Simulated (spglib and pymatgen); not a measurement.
K3Gd(AsS4)2: one structure

This cell was written in a non-standard basis with a shifted origin.

```
K3Gd(AsS4)2
1.0
    0.00000   -19.10130     0.00000
   -4.16138     0.00000     7.99015
   -1.09471     9.55065    -7.99015
As Gd K S
4 2 6 16
Cartesian
 -2.13284  -6.57123  -5.50801
 -4.21353   7.79295  -1.51293
 -2.71456   2.97942  -3.14772
 -4.79525  -1.75770   0.84736
 -1.87634 -13.84691  -0.33279
 -3.95703  -4.03267   3.66229
 -2.91669  -8.93979   1.66475
 -0.83600  -8.93979  -2.33033
 -3.95703   0.70637   3.66229
 -1.87634  -4.39368  -0.33279
 -1.87634   0.51535  -0.33279
 -3.95703 -13.48590   3.66229
 -3.96120  -9.17474  -1.31318
 -2.07832  -5.53594  -3.56401
 -2.14605  -2.70704  -5.84999
 -0.79547   3.39392  -2.14575
 -2.70134   6.84361  -2.80574
 -4.15901   6.75766   0.43107
 -0.87653  -2.17220  -2.51490
 -2.96689   0.84581  -3.34747
 -1.88051  -8.70484  -5.30826
 -2.87616  -2.17220   1.84932
 -1.67437  -5.53594   2.89843
 -5.04758   0.37591   0.64760
 -2.95722   3.39392   1.48018
 -4.22674   3.92876  -1.85491
 -3.75506 -12.34364   6.89350
 -4.78203  -5.62189   1.18933
```

Question: Reduce this cell to its standard setting and name the space group.

Answer: Monoclinic, point group 2/m, Pearson symbol mS56; the primitive cell holds 28 atoms. Sites, in one of the equivalent choices of origin:

Space group C2/c (No. 15); a = 10.5122 Å, b = 19.1013 Å, c = 9.0089 Å, α = 90.00°, β = 117.51°, γ = 90.00°

```csv
atom,site,symmetry,x,y,z
K,4e,2,0.0000,0.0050,0.2500
K,4b,-1,0.0000,0.5000,0.0000
K,4e,2,0.0000,0.2620,0.2500
Gd,4e,2,0.0000,0.2431,0.7500
As,8f,1,0.2192,0.1240,0.1023
S,8f,1,0.2531,0.0123,0.1273
S,8f,1,0.0130,0.1457,0.5231
S,8f,1,0.2010,0.3263,0.0595
S,8f,1,0.3207,0.1782,0.3456
```

Structure: Materials Project mp-1193182, relaxed with DFT. Analysis: spglib and pymatgen, 0.01 Å.
